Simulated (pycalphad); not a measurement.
Phase fractions of Al-57.6Ta (at.%)

All values are pycalphad results on the COST 507 light-alloy database (1999) (1 atm), not direct measurements. The data set is of 1999 and partly superseded. Amounts are mole fractions of atoms. Diffusion is slow at the low end, where real alloys seldom reach equilibrium.

```
T (K)  SIGMA  liquid  AL3TA2_L
-----  -----  ------  --------
1850   0.890   0.110         -
1775   1.000       -         -
1475   1.000       -         -
1400   0.989       -     0.011
1325   0.974       -     0.026
1250   0.961       -     0.039
1175   0.948       -     0.052
1100   0.935       -     0.065
1025   0.923       -     0.077
950    0.911       -     0.089
875    0.900       -     0.100
800    0.888       -     0.112
725    0.878       -     0.122
650    0.867       -     0.133
575    0.857       -     0.143
500    0.847       -     0.153
```

Database names, with the compositions (at.%) that they take in these runs: SIGMA: Ta 58-61 Al 39-42; AL3TA2_L: Al 60 Ta 40.
